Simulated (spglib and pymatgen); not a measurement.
## Rb$_{6}$Ge$_{2}$O$_{7}$ in P2₁/c

Space group P2₁/c (No. 14); a = 6.842 Å, b = 9.440 Å, c = 11.559 Å, α = γ = 90.00°, β = 124.82°

| atom | site | symmetry | x | y | z |
|---|---|---|---|---|---|
| Rb | 4e | 1 | 0.3993 | 0.2147 | 0.2791 |
| Rb | 4e | 1 | 0.0354 | 0.1475 | 0.4165 |
| Rb | 4e | 1 | 0.7923 | 0.0263 | 0.0437 |
| Ge | 4e | 1 | 0.6779 | 0.3616 | 0.1280 |
| O | 4e | 1 | 0.4922 | 0.2118 | 0.0646 |
| O | 2d | -1 | 0.5000 | 0.0000 | 0.5000 |
| O | 4e | 1 | 0.2565 | 0.9168 | 0.2087 |
| O | 4e | 1 | 0.0670 | 0.8392 | 0.3723 |

Question: List all atoms of the conventional cell.

Answer: 30 atoms, in fractional coordinates:

```tsv
atom	x	y	z
Rb	0.3993	0.2147	0.2791
Rb	0.3993	0.2853	0.7791
Rb	0.6007	0.7147	0.2209
Rb	0.6007	0.7853	0.7209
Rb	0.0354	0.1475	0.4165
Rb	0.0354	0.3525	0.9165
Rb	0.9646	0.6475	0.0835
Rb	0.9646	0.8525	0.5835
Rb	0.2077	0.5263	0.4563
Rb	0.2077	0.9737	0.9563
Rb	0.7923	0.0263	0.0437
Rb	0.7923	0.4737	0.5437
Ge	0.3221	0.6384	0.8720
Ge	0.3221	0.8616	0.3720
Ge	0.6779	0.1384	0.6280
Ge	0.6779	0.3616	0.1280
O	0.4922	0.2118	0.0646
O	0.4922	0.2882	0.5646
O	0.5078	0.7118	0.4354
O	0.5078	0.7882	0.9354
O	0.5000	0.0000	0.5000
O	0.5000	0.5000	0.0000
O	0.2565	0.5832	0.7087
O	0.2565	0.9168	0.2087
O	0.7435	0.0832	0.7913
O	0.7435	0.4168	0.2913
O	0.0670	0.6608	0.8723
O	0.0670	0.8392	0.3723
O	0.9330	0.1608	0.6277
O	0.9330	0.3392	0.1277
```

Structure: Materials Project mp-18224, relaxed with DFT. By spglib and pymatgen, symprec 0.01 Å.
